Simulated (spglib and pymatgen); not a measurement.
```cif
data_As8Au4Sm4
_chemical_formula_sum 'Sm4 As8 Au4'
_space_group_name_H-M_alt 'Pnma'
_space_group_IT_number 62
_space_group_name_Hall '-P 2ac 2n'
_cell_length_a 20.60197
_cell_length_b 4.09064
_cell_length_c 4.10786
_cell_angle_alpha 90.000
_cell_angle_beta 90.000
_cell_angle_gamma 90.000
loop_
_atom_site_label
_atom_site_type_symbol
_atom_site_symmetry_multiplicity
_atom_site_Wyckoff_symbol
_atom_site_fract_x
_atom_site_fract_y
_atom_site_fract_z
_atom_site_occupancy
Sm1 Sm 4 c 0.38254 0.25000 0.27226 1
As1 As 4 c 0.00158 0.75000 0.29542 1
As2 As 4 c 0.15599 0.25000 0.27278 1
Au1 Au 4 c 0.24973 0.75000 0.27658 1
```

Question: Decompose the zone-centre vibrations into irreducible representations and say which are IR or Raman active.

Answer: Point group mmm, 16 atoms in the primitive cell, 48 modes. Γ = 8Ag + 4B1g + 8B2g + 4B3g + 4Au + 8B1u + 4B2u + 8B3u. Acoustic: B1u + B2u + B3u. IR active: 7B1u + 3B2u + 7B3u. Raman active: 8Ag + 4B1g + 8B2g + 4B3g. Silent: 4Au. (Labels as in phonopy's character tables, standard setting.)

Coordinates from mp-978809 of the Materials Project (computed, not measured). Analysis: spglib and pymatgen, 0.01 Å.
